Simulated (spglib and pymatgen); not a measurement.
Space group I4/mcm (No. 140); a = b = 7.927 Å, c = 13.529 Å, α = β = γ = 90.00°

```csv
atom,site,symmetry,x,y,z
Ba,4a,422,0.0000,0.0000,0.2500
Pr,8h,m.2m,0.1632,0.3368,0.0000
Co,4b,-42m,0.0000,0.5000,0.2500
S,16l,..m,0.3546,0.1454,0.1363
S,4c,4/m..,0.0000,0.0000,0.0000
```

### Question
Which reflections appear in the electron diffraction pattern down [112]?

### Answer
one of each Friedel pair, out to 0.66 1/Å (kinematic intensities, thin crystal, no double diffraction; above 0.5 % of the strongest):

```csv
hkl,g (1/Å),d (Å),I (%)
1 -1 0,0.178,5.605,1.0
2 -2 0,0.357,2.803,100
2 2 -2,0.386,2.589,6.5
3 1 -2,0.425,2.350,8.6
1 3 -2,0.425,2.350,8.6
4 0 -2,0.526,1.902,35
0 4 -2,0.526,1.902,35
3 -3 0,0.535,1.868,50
5 -1 -2,0.660,1.515,1.4
1 -5 2,0.660,1.515,1.4
```

The structure is the DFT-relaxed one (GGA, GGA+U or r2SCAN) of Materials Project entry mp-16451. (spglib and pymatgen; tolerance 0.01 Å.)
